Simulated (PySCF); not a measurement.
Gas-phase reaction: 3 BCl2OH = 3 BHCl2 + O3

Method: PySCF energies plus ideal-gas RRHO corrections (1 bar). † marks an energy on the PBE0/def2-TZVP geometry and frequencies; other levels use their own. MP2 and CCSD(T) freeze the core. 6-31G* has spherical d functions here. All species are closed-shell singlets. B3LYP is the form with VWN-RPA correlation. BCl2OH: computed as isolated molecules; such fragments, hydroxides, amides, oligomers or adducts are transient or little studied in the gas. MP2 isn't extrapolated to the basis-set limit. CCSD(T) isn't extrapolated to the basis-set limit. Strong static correlation: O3. Warning, large T1 diagnostic: O3 (CCSD(T)/def2-SVP†).

```
level               ΔH°(298 K), kJ
------------------  --------------
B3LYP/6-31G*                  1148
CCSD(T)/def2-SVP†              [?]
M06-2X/def2-TZVP†              [?]
MP2/def2-TZVPP†               1233
PBE/def2-SVP                   [?]
PBE0/def2-SVP†                1256
ωB97M-V/def2-TZVP†             [?]
ωB97X-V/def2-TZVP†            1225
```

### Question
Fill in the missing entries.

### Answer

- CCSD(T)/def2-SVP†, ΔH°(298 K), kJ: 1225
- M06-2X/def2-TZVP†, ΔH°(298 K), kJ: 1294
- PBE/def2-SVP, ΔH°(298 K), kJ: 1151
- ωB97M-V/def2-TZVP†, ΔH°(298 K), kJ: 1253
